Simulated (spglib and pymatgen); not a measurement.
Space group I4/mcm (No. 140); a = 7.755 Å, b = 7.755 Å, c = 13.615 Å, α = 90.00°, β = 90.00°, γ = 90.00°

```
atom  site  symmetry       x       y       z
----  ----  --------  ------  ------  ------
Ho      4c     4/m..  0.0000  0.0000  0.0000
Ho     16l       ..m  0.3461  0.1539  0.1400
Bi      4a       422  0.0000  0.0000  0.2500
Pd      8h      m.2m  0.1379  0.3621  0.0000
```

Compute the powder pattern for Cu Kα radiation (λ = 1.54184 Å).

Simulated powder pattern, Cu Kα, λ = 1.54184 Å (kinematic, ideal powder, no thermal factors, no anomalous dispersion; the 30 strongest lines at most, above 1 %, up to 2θ = 90°):

```json
[
 {"2θ (°)": "20.80", "I/Imax (%)": "3.8", "hkl": "(112)"},
 {"2θ (°)": "26.52", "I/Imax (%)": "11", "hkl": "(211)"},
 {"2θ (°)": "30.92", "I/Imax (%)": "34", "hkl": "(114)"},
 {"2θ (°)": "32.49", "I/Imax (%)": "100", "hkl": "(213)"},
 {"2θ (°)": "32.66", "I/Imax (%)": "14", "hkl": "(220)"},
 {"2θ (°)": "35.08", "I/Imax (%)": "34", "hkl": "(204)"},
 {"2θ (°)": "36.65", "I/Imax (%)": "72", "hkl": "(310)"},
 {"2θ (°)": "39.72", "I/Imax (%)": "5.5", "hkl": "(006)"},
 {"2θ (°)": "42.20", "I/Imax (%)": "14", "hkl": "(215)"},
 {"2θ (°)": "42.33", "I/Imax (%)": "6.0", "hkl": "(224)"},
 {"2θ (°)": "43.15", "I/Imax (%)": "3.8", "hkl": "(116)"},
 {"2θ (°)": "46.74", "I/Imax (%)": "5.6", "hkl": "(323)"},
 {"2θ (°)": "52.68", "I/Imax (%)": "9.4", "hkl": "(413)"},
 {"2θ (°)": "52.80", "I/Imax (%)": "12", "hkl": "(420)"},
 {"2θ (°)": "53.87", "I/Imax (%)": "9.3", "hkl": "(008)"},
 {"2θ (°)": "54.06", "I/Imax (%)": "7.6", "hkl": "(217)"},
 {"2θ (°)": "54.47", "I/Imax (%)": "13", "hkl": "(404)"},
 {"2θ (°)": "55.15", "I/Imax (%)": "4.3", "hkl": "(316)"},
 {"2θ (°)": "57.21", "I/Imax (%)": "17", "hkl": "(334)"},
 {"2θ (°)": "63.07", "I/Imax (%)": "5.2", "hkl": "(406)"},
 {"2θ (°)": "65.58", "I/Imax (%)": "5.1", "hkl": "(336)"},
 {"2θ (°)": "66.93", "I/Imax (%)": "19", "hkl": "(318)"},
 {"2θ (°)": "67.45", "I/Imax (%)": "7.3", "hkl": "(514)"},
 {"2θ (°)": "68.34", "I/Imax (%)": "17", "hkl": "(523)"},
 {"2θ (°)": "68.44", "I/Imax (%)": "6.9", "hkl": "(440)"},
 {"2θ (°)": "73.24", "I/Imax (%)": "7.3", "hkl": "(600)"},
 {"2θ (°)": "78.80", "I/Imax (%)": "6.2", "hkl": "(428)"},
 {"2θ (°)": "82.42", "I/Imax (%)": "3.8", "hkl": "(543)"},
 {"2θ (°)": "82.81", "I/Imax (%)": "8.0", "hkl": "(2 1 11)"},
 {"2θ (°)": "83.87", "I/Imax (%)": "5.8", "hkl": "(624)"}
]
```

Coordinates from mp-1212221 of the Materials Project (computed, not measured). Analysis: spglib and pymatgen, 0.01 Å.
